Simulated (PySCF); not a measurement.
PySCF input file for Ge₂H₅, SMILES [GeH3][GeH2], multiplicity 2, TDA-LC-ωPBE/def2-SVPD. The structure is a stationary point at TPSSh-D3(BJ)/def2-TZVP. The isomer is the one that the SMILES or the coordinates give; other isomers of the formula were not compared.

```python
import numpy as np
from pyscf import gto, scf, dft, tdscf

mol = gto.M(
    atom='''
    Ge    1.23304147    0.04715660   -0.00000000
    Ge   -1.18755846   -0.00846214   -0.00000000
    H     1.85286545   -0.60680947   -1.25270211
    H     1.85286546   -0.60680947    1.25270212
    H    -1.71482001    0.71201065    1.24814125
    H    -1.71482001    0.71201064   -1.24814125
    H    -1.73154727   -1.44862482    0.00000000
    ''',
    basis='def2-SVPD',
    charge=0,
    spin=1,
    max_memory=1600,
    verbose=4,
)
mf = dft.UKS(mol, xc='lc_wpbe').density_fit(auxbasis='def2-universal-jkfit')
mf.grids.level = 3
mf.conv_tol = 1e-9
mf.max_cycle = 100
mf.kernel()
fine, coarse = mf.grids, dft.Grids(mol).set(level=1).build(with_non0tab=True)
for _ in range(3):  # follow internal instabilities
    mf.grids = coarse
    mo, _, stable, _ = mf.stability(return_status=True, nroots=4)
    mf.grids = fine
    if stable:
        break
    mf.kernel(mf.make_rdm1(mo, mf.mo_occ))
mf.grids = dft.Grids(mol).set(level=1).build(with_non0tab=True)  # coarser grid for the response kernel
td = tdscf.TDA(mf)
td.nstates = 10
td.conv_tol = 1e-4
td.kernel(x0=td.get_init_guess(mf, 15))
td.analyze()
```

Program output:

```
PySCF version 2.14.0

[INPUT] verbose = 4
[INPUT] num. atoms = 7
[INPUT] num. electrons = 69
[INPUT] charge = 0
[INPUT] spin (= nelec alpha-beta = 2S) = 1
[INPUT] symmetry False subgroup None
[INPUT] Mole.unit = angstrom
[INPUT] Symbol           X                Y                Z      unit          X                Y                Z       unit  Magmom
[INPUT]  1 Ge     1.233041470000   0.047156600000   0.000000000000 AA    2.330110678531   0.089113058966   0.000000000000 Bohr   0.0
[INPUT]  2 Ge    -1.187558460000  -0.008462140000   0.000000000000 AA   -2.244160246310  -0.015991127028   0.000000000000 Bohr   0.0
[INPUT]  3 H      1.852865450000  -0.606809470000  -1.252702110000 AA    3.501408246169  -1.146703708092  -2.367263903565 Bohr   0.0
[INPUT]  4 H      1.852865460000  -0.606809470000   1.252702120000 AA    3.501408265066  -1.146703708092   2.367263922462 Bohr   0.0
[INPUT]  5 H     -1.714820010000   0.712010650000   1.248141250000 AA   -3.240540171824   1.345505126274   2.358645127272 Bohr   0.0
[INPUT]  6 H     -1.714820010000   0.712010640000  -1.248141250000 AA   -3.240540171824   1.345505107376  -2.358645127272 Bohr   0.0
[INPUT]  7 H     -1.731547270000  -1.448624820000   0.000000000000 AA   -3.272150112038  -2.737504167047   0.000000000000 Bohr   0.0

nuclear repulsion = 306.039642353669
number of shells = 48
number of NR pGTOs = 210
number of NR cGTOs = 116
basis = def2-SVPD
ecp = {}


******** <class 'pyscf.df.df_jk.DFUKS'> ********
method = DFUKS
initial guess = minao
damping factor = 0
level_shift factor = 0
DIIS = <class 'pyscf.scf.diis.CDIIS'>
diis_start_cycle = 1
diis_space = 8
diis_damp = 0
SCF conv_tol = 1e-09
SCF conv_tol_grad = None
SCF max_cycles = 100
direct_scf = False
number electrons alpha = 35  beta = 34
XC library pyscf.dft.libxc version 7.1.2
    S. Lehtola, C. Steigemann, M. J. T. Oliveira, and M. A. L. Marques,  SoftwareX 7, 1–5 (2018)
XC functionals = lc_wpbe
    O. A. Vydrov and G. E. Scuseria,  J. Chem. Phys. 125, 234109 (2006)
radial grids:
    Treutler-Ahlrichs [JCP 102, 346 (1995); DOI:10.1063/1.469408] (M4) radial grids

becke partition: Becke, JCP 88, 2547 (1988); DOI:10.1063/1.454033
pruning grids: <function nwchem_prune>
grids dens level: 3
symmetrized grids: False
atomic radii adjust function: <function treutler_atomic_radii_adjust>
small_rho_cutoff = 0
Set gradient conv threshold to 3.16228e-05
tot grids = 90320
Create RSH-DF object <pyscf.df.df.DF object> for omega=0.4
******** <class 'pyscf.df.df.DF'> ********
auxbasis = auxmol.basis = def2-universal-jkfit
init E= -4154.39598771121
  alpha nocc = 35  HOMO = -0.15824424850023  LUMO = 0.0283737111114775
  beta  nocc = 34  HOMO = -0.324571199239381  LUMO = -0.15824424850023

WARN: HOMO -0.15824424850023 >= LUMO -0.15824424850023

cycle= 1 E= -4155.86081782137  delta_E= -1.46  |g|= 0.383  |ddm|= 1.81
  alpha nocc = 35  HOMO = -0.336429411221342  LUMO = 0.0495931474351954
  beta  nocc = 34  HOMO = -0.426449580956398  LUMO = -0.0572029726358854
  HOMO = -0.336429411221  LUMO = -0.0572029726359  gap/eV = 7.59814
cycle= 2 E= -4155.87845076773  delta_E= -0.0176  |g|= 0.351  |ddm|= 0.482
  alpha nocc = 35  HOMO = -0.318352586026358  LUMO = 0.0618833573860393
  beta  nocc = 34  HOMO = -0.402412231992575  LUMO = -0.0328428159558829
  HOMO = -0.318352586026  LUMO = -0.0328428159559  gap/eV = 7.76912
cycle= 3 E= -4155.90052057133  delta_E= -0.0221  |g|= 0.0198  |ddm|= 0.216
  alpha nocc = 35  HOMO = -0.315664096627956  LUMO = 0.0662420548014837
  beta  nocc = 34  HOMO = -0.395919996918137  LUMO = -0.0195986006403777
  HOMO = -0.315664096628  LUMO = -0.0195986006404  gap/eV = 8.05635
cycle= 4 E= -4155.90127370625  delta_E= -0.000753  |g|= 0.00676  |ddm|= 0.105
  alpha nocc = 35  HOMO = -0.318756139125282  LUMO = 0.0656881289164621
  beta  nocc = 34  HOMO = -0.398829123439021  LUMO = -0.0204349328593776
  HOMO = -0.318756139125  LUMO = -0.0204349328594  gap/eV = 8.11773
cycle= 5 E= -4155.901348245  delta_E= -7.45e-05  |g|= 0.00297  |ddm|= 0.0257
  alpha nocc = 35  HOMO = -0.319059329283979  LUMO = 0.0656149945778495
  beta  nocc = 34  HOMO = -0.39893540732874  LUMO = -0.0201863194450755
  HOMO = -0.319059329284  LUMO = -0.0201863194451  gap/eV = 8.13275
cycle= 6 E= -4155.90136226479  delta_E= -1.4e-05  |g|= 0.00167  |ddm|= 0.00855
  alpha nocc = 35  HOMO = -0.319133440167431  LUMO = 0.0656422870200211
  beta  nocc = 34  HOMO = -0.398806660679224  LUMO = -0.0199762649323039
  HOMO = -0.319133440167  LUMO = -0.0199762649323  gap/eV = 8.14048
cycle= 7 E= -4155.9013673755  delta_E= -5.11e-06  |g|= 0.000602  |ddm|= 0.0056
  alpha nocc = 35  HOMO = -0.319184229456955  LUMO = 0.0656354231187017
  beta  nocc = 34  HOMO = -0.39887117011501  LUMO = -0.0199321107438277
  HOMO = -0.319184229457  LUMO = -0.0199321107438  gap/eV = 8.14306
cycle= 8 E= -4155.90136877079  delta_E= -1.4e-06  |g|= 0.000215  |ddm|= 0.00319
  alpha nocc = 35  HOMO = -0.319169603791842  LUMO = 0.0656409720404429
  beta  nocc = 34  HOMO = -0.398843626902457  LUMO = -0.0199365386723991
  HOMO = -0.319169603792  LUMO = -0.0199365386724  gap/eV = 8.14255
cycle= 9 E= -4155.90136902165  delta_E= -2.51e-07  |g|= 5.61e-05  |ddm|= 0.00137
  alpha nocc = 35  HOMO = -0.319161910281805  LUMO = 0.0656430437216162
  beta  nocc = 34  HOMO = -0.398843456188486  LUMO = -0.0199370490896538
  HOMO = -0.319161910282  LUMO = -0.0199370490897  gap/eV = 8.14232
cycle= 10 E= -4155.90136903354  delta_E= -1.19e-08  |g|= 2.07e-05  |ddm|= 0.000337
  alpha nocc = 35  HOMO = -0.319164212286323  LUMO = 0.0656429807660199
  beta  nocc = 34  HOMO = -0.398844361959974  LUMO = -0.0199385659384421
  HOMO = -0.319164212286  LUMO = -0.0199385659384  gap/eV = 8.14234
cycle= 11 E= -4155.90136895862  delta_E= 7.49e-08  |g|= 6.84e-06  |ddm|= 0.000123
  alpha nocc = 35  HOMO = -0.319164729603897  LUMO = 0.0656427028894675
  beta  nocc = 34  HOMO = -0.398844214293319  LUMO = -0.0199384191187941
  HOMO = -0.319164729604  LUMO = -0.0199384191188  gap/eV = 8.14236
cycle= 12 E= -4155.90136895879  delta_E= -1.66e-10  |g|= 2.01e-06  |ddm|= 4.03e-05
  alpha nocc = 35  HOMO = -0.319164706559838  LUMO = 0.0656427439013934
  beta  nocc = 34  HOMO = -0.398844058373367  LUMO = -0.019938316848759
  HOMO = -0.31916470656  LUMO = -0.0199383168488  gap/eV = 8.14236
Extra cycle  E= -4155.90136895881  delta_E= -2.73e-11  |g|= 1.2e-06  |ddm|= 7.18e-06
converged SCF energy = -4155.90136895881  <S^2> = 0.75401733  2S+1 = 2.0040133
tot grids = 27192
uhf_internal: lowest eigs of H = [0.28245732 0.3597492  0.36530229 0.38809965]
<class 'pyscf.df.df_jk.DFUKS'> wavefunction is stable in the internal stability analysis
tot grids = 27192


******** <class 'pyscf.tdscf.uks.TDA'> for <class 'pyscf.df.df_jk.DFUKS'> ********
nstates = 10
deg_eia_thresh = 1.000e-03
wfnsym = None
conv_tol = 0.0001
eigh lindep = 1e-12
eigh level_shift = 0
eigh max_cycle = 100


Excitation energies (eV)
[4.1025834  5.14858083 5.26909082 5.51733613 5.62383345 6.40734029
 6.69654809 6.75963023 6.95182681 6.99580803]

** Excitation energies and oscillator strengths **
Excited State   1:      4.10258 eV    302.21 nm  f=0.0153
      34b ->   35b      0.97772
Excited State   2:      5.14858 eV    240.81 nm  f=0.0038
      35a ->   38a      0.18153
      31b ->   35b      0.47075
      33b ->   35b      0.83134
Excited State   3:      5.26909 eV    235.30 nm  f=0.0404
      35a ->   36a     -0.72777
      35a ->   37a      0.57353
      35a ->   43a      0.26456
      35a ->   48a     -0.13766
Excited State   4:      5.51734 eV    224.72 nm  f=0.0105
      35a ->   38a      0.89519
      35a ->   40a      0.32628
      35a ->   53a     -0.11732
      33b ->   35b     -0.19430
Excited State   5:      5.62383 eV    220.46 nm  f=0.0472
      35a ->   36a      0.46445
      35a ->   37a      0.66656
      35a ->   39a     -0.31524
      35a ->   41a     -0.31408
      35a ->   42a      0.15489
      35a ->   43a     -0.26712
Excited State   6:      6.40734 eV    193.50 nm  f=0.1281
      34a ->   36a      0.12926
      35a ->   36a      0.16842
      35a ->   37a      0.41076
      35a ->   39a      0.65212
      35a ->   41a      0.51945
      35a ->   43a     -0.16660
Excited State   7:      6.69655 eV    185.15 nm  f=0.0330
      34a ->   38a      0.20615
      35a ->   38a      0.31612
      35a ->   40a     -0.81999
      35a ->   44a     -0.11910
      35a ->   47a      0.17315
      34b ->   38b      0.29296
Excited State   8:      6.75963 eV    183.42 nm  f=0.0174
      35a ->   39a      0.54915
      35a ->   41a     -0.67120
      35a ->   42a      0.14863
      35a ->   45a      0.15658
      35a ->   46a      0.12381
      32b ->   35b     -0.32096
Excited State   9:      6.95183 eV    178.35 nm  f=0.0003
      33a ->   38a      0.11087
      34a ->   36a     -0.48575
      34a ->   37a      0.26754
      34a ->   39a     -0.11188
      34a ->   41a     -0.10664
      34a ->   42a     -0.10487
      34a ->   43a      0.19575
      34a ->   48a     -0.13799
      33b ->   38b      0.10517
      34b ->   36b     -0.52779
      34b ->   37b      0.31759
      34b ->   41b     -0.15061
      34b ->   43b      0.24972
      34b ->   48b     -0.14179
Excited State  10:      6.99581 eV    177.23 nm  f=0.0205
      32a ->   39a      0.12761
      34a ->   36a     -0.14312
      35a ->   39a     -0.24350
      35a ->   41a      0.22897
      32b ->   35b     -0.85054
      32b ->   36b      0.10512
      32b ->   39b      0.13456
      32b ->   41b     -0.10417

** Transition electric dipole moments (AU) **
state          X           Y           Z        Dip. S.      Osc.
  1         0.3819      0.0793      0.0000      0.1521      0.0153
  2         0.0000      0.0000     -0.1726      0.0298      0.0038
  3        -0.4963     -0.2585      0.0000      0.3132      0.0404
  4        -0.0000      0.0000     -0.2784      0.0775      0.0105
  5         0.5006     -0.3036     -0.0000      0.3427      0.0472
  6        -0.5694     -0.7015      0.0000      0.8163      0.1281
  7        -0.0000      0.0000      0.4488      0.2014      0.0330
  8        -0.1038      0.3069     -0.0000      0.1050      0.0174
  9         0.0374     -0.0231      0.0000      0.0019      0.0003
 10         0.3306      0.1003     -0.0000      0.1193      0.0205

** Transition velocity dipole moments (imaginary part, AU) **
state          X           Y           Z        Dip. S.      Osc.
  1         0.0478     -0.0202      0.0000      0.0027      0.0119
  2         0.0000      0.0000     -0.0222      0.0005      0.0017
  3        -0.0933     -0.1011      0.0000      0.0189      0.0652
  4        -0.0000      0.0000     -0.0407      0.0017      0.0054
  5         0.0718     -0.0723     -0.0000      0.0104      0.0335
  6        -0.1054     -0.1182      0.0000      0.0251      0.0710
  7        -0.0000      0.0000      0.0772      0.0060      0.0161
  8        -0.0234      0.0668     -0.0000      0.0050      0.0134
  9         0.0176      0.0073      0.0000      0.0004      0.0009
 10         0.0538      0.0122     -0.0000      0.0030      0.0079

** Transition magnetic dipole moments (imaginary part, AU) **
state          X           Y           Z
  1        -0.0000      0.0000      0.7612
  2         0.8671     -0.3942     -0.0000
  3         0.0000     -0.0000      0.1802
  4         0.2757     -0.1733     -0.0000
  5         0.0000     -0.0000      0.8345
  6        -0.0000     -0.0000      0.2762
  7        -0.4074      0.7073     -0.0000
  8         0.0000     -0.0000     -0.4481
  9        -0.0000      0.0000      0.0707
 10        -0.0000     -0.0000     -0.0466
```

Self-consistency was reached.
